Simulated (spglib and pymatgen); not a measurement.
```cif
data_Co6DyGe6
_chemical_formula_sum 'Dy1 Co6 Ge6'
_space_group_name_H-M_alt 'P6/mmm'
_space_group_IT_number 191
_space_group_name_Hall '-P 6 2'
_cell_length_a 5.08837
_cell_length_b 5.08837
_cell_length_c 7.87705
_cell_angle_alpha 90.000
_cell_angle_beta 90.000
_cell_angle_gamma 120.000
loop_
_atom_site_label
_atom_site_type_symbol
_atom_site_symmetry_multiplicity
_atom_site_Wyckoff_symbol
_atom_site_fract_x
_atom_site_fract_y
_atom_site_fract_z
_atom_site_occupancy
Dy1 Dy 1 a 0.00000 0.00000 0.00000 1
Co1 Co 6 i 0.50000 0.50000 0.25059 1
Ge1 Ge 2 c 0.33333 0.66667 0.00000 1
Ge2 Ge 2 d 0.33333 0.66667 0.50000 1
Ge3 Ge 2 e 0.00000 0.00000 0.34483 1
```

Q: How many optical modes are there at Γ, of which symmetry, and which show in IR and Raman spectra?

A: Point group 6/mmm, 13 atoms in the primitive cell, 39 modes. Γ = 2A1g + 3B1g + B2g + 3E1g + 3E2g + 5A2u + B1u + B2u + 6E1u + E2u. Acoustic: A2u + E1u. IR active: 4A2u + 5E1u. Raman active: 2A1g + 3E1g + 3E2g. Silent: 3B1g + B2g + B1u + B2u + E2u. (Labels as in phonopy's character tables, standard setting.)

Q: Can this crystal be polar, piezoelectric or chiral, and how many independent tensor components has it?

A: 
* **Point group**: 6/mmm
* **Centre of inversion**: yes
* **Chiral (Sohncke) group**: no
* **Spontaneous polarisation**: forbidden
* **Dielectric tensor**: 2 independent; non-zero ε11, ε22, ε33
* **Piezoelectric tensor**: all zero
* **Elastic tensor**: 5 independent; non-zero C11, C12, C13, C22, C23, C33, C44, C55, C66

(Cartesian frame: a along x, b in the xy plane; Voigt indices.)

Structure: Materials Project mp-1104374, relaxed with DFT. Analysis: spglib and pymatgen, 0.01 Å.
